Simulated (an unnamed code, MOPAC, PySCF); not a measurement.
Isomers of H4Si2: 1 is [SiH2]=[SiH2], 2 is [SiH][SiH3]; one conformer of each (the lowest of an xTB search), B3LYP-D3(BJ)/def2-TZVP minima.
Isomer 1 (charge 0, multiplicity 1):
```xyz
6

Si     1.05522    -0.00181     0.22746
Si    -1.05522     0.00185    -0.22746
H      1.83703     1.23819     0.03599
H      1.84885    -1.22026    -0.03905
H     -1.84895     1.22024     0.03906
H     -1.83694    -1.23821    -0.03600
```
Isomer 2 (charge 0, multiplicity 1):
```xyz
6

Si     1.67491    -0.78387    -0.39818
Si    -0.58324    -0.04841    -0.07259
H      2.13510     0.41538     0.42114
H     -0.74066     1.32635    -0.62321
H     -0.88030     0.00403     1.38583
H     -1.60581    -0.91349    -0.71299
```

No zero-point or thermal terms.

Cores are frozen in the correlated methods. CBS: X⁻³ extrapolation of the correlation energy, Hartree–Fock from the larger set. Rows in 3-21G carry no dispersion term and start afresh at each structure. The state reached by PM7 isn't checked; PM7 holds dispersion and hydrogen-bond terms.

The values were computed with the unnamed code (Gaussian basis) for Hartree–Fock, density functionals and correlated methods; MOPAC for PM7 (differences of heats of formation); PySCF for 3-21G rows, the dispersion terms.

```
level                                  electronic energy of isomer 2 less that of isomer 1 (kcal/mol)
-------------------------------------  --------------------------------------------------------------
PM7                                                                                             32.64
HF/3-21G                                                                                         0.64
SVWN5/def2-TZVPP                                                                                12.28
r2SCAN-D4/def2-TZVPP                                                                            10.76
B97M-V/def2-TZVPP                                                                                7.37
CAM-B3LYP/def2-TZVPP                                                                             4.68
wB97X-V/def2-TZVPP                                                                               3.88
CCSD/cc-pV(T+d)Z                                                                                 4.31
CCSD(T)/CBS(cc-pV(T+d)Z, cc-pV(Q+d)Z)                                                      (withheld)
```

Q: Some entries are withheld; supply them.

A: 
- CCSD(T)/CBS(cc-pV(T+d)Z, cc-pV(Q+d)Z), electronic energy of isomer 2 less that of isomer 1 (kcal/mol): 7.69

The unnamed code is a first-principles code.
